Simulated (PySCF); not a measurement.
Zr(OH)4, SMILES [OH][Zr]([OH])([OH])[OH] (H₄O₄Zr), singlet at its PBE0/def2-SVP optimised geometry (Å):

```
9

Zr    -0.9600    -1.3581     0.0000
O      0.9671    -1.3581     0.0000
H      1.9214    -1.3498    -0.0006
O     -1.6020     0.4589     0.0000
H     -1.9214     1.3581    -0.0053
O     -1.6058    -2.2651    -1.5731
H     -1.9273    -2.7196    -2.3482
O     -1.5984    -2.2670     1.5748
H     -1.9073    -2.7159     2.3582
```

Level of theory: PBE0/def2-TZVP, def2 effective core potentials past Kr (PySCF). The core electrons that the potentials of Zr replace are not part of the density.

Map of the electrostatic potential (hartree/e), clipped to [-0.08, 0.12] on the plane z = 0.6 Å:

```
|222333333222222222222222222|
|223333333322222222222222222|
|233333333332222222222222222|
|233333333332222222222222222|
|333344444332222222222222222|
|333445554432222222222222222|
|233456776432211112222222222|
|233457997422111111122222222|
|223458999421111111112222222|
|222347999510001111112222222|
|222224999920000111112222222|
|111112999940011101112222222|
|111001899963321100112222322|
|111000499999853100012333333|
|111112599999995100123443333|
|111235999999998333345554433|
|112248999999999999899865433|
|122359999999999999999975433|
|112349999999999999999975433|
|111236999999999899778765433|
|111124899999997222235544333|
|111111499999994100123333333|
|111000136899863100012233333|
|111000012345432100112222222|
|111100000123322111112222222|
|111100000112221111112222222|
|111111001111111111112222222|
```
Scale: ten equal steps from -0.040 (start of '0') to 0.120 (end of '9'), in the order '0123456789'; x runs from -4.00 to 4.00, y from -4.00 (bottom) to 4.00 (top).
